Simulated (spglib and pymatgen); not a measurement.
## MnInBr3 in Pnma

Space group Pnma (No. 62); a = 9.542 Å, b = 3.977 Å, c = 15.363 Å, α = β = γ = 90.00°

| atom | site | symmetry | x | y | z |
|---|---|---|---|---|---|
| Mn | 4c | .m. | 0.1617 | 0.2500 | 0.4450 |
| In | 4c | .m. | 0.0291 | 0.7500 | 0.1751 |
| Br | 4c | .m. | 0.0213 | 0.2500 | 0.6014 |
| Br | 4c | .m. | 0.1740 | 0.2500 | 0.0026 |
| Br | 4c | .m. | 0.2769 | 0.2500 | 0.2911 |

The cell is strained by +2 % along [010]; perpendicular directions and fractional coordinates are kept.

Question: What space group results, and how do the sites split?

Answer: Orthorhombic, point group mmm (order 8, from 8), Pearson symbol oP20. Sites in one of the equivalent settings:

Space group Pnma (No. 62); a = 9.5423 Å, b = 4.0564 Å, c = 15.3626 Å, α = 90.00°, β = 90.00°, γ = 90.00°

| atom | site | symmetry | x | y | z |
|---|---|---|---|---|---|
| Mn | 4c | .m. | 0.1617 | 0.2500 | 0.4450 |
| In | 4c | .m. | 0.0291 | 0.7500 | 0.1751 |
| Br | 4c | .m. | 0.0213 | 0.2500 | 0.6014 |
| Br | 4c | .m. | 0.1740 | 0.2500 | 0.0026 |
| Br | 4c | .m. | 0.2769 | 0.2500 | 0.2911 |

Coordinates from mp-28912 of the Materials Project (computed, not measured). Analysis: spglib and pymatgen, 0.01 Å.
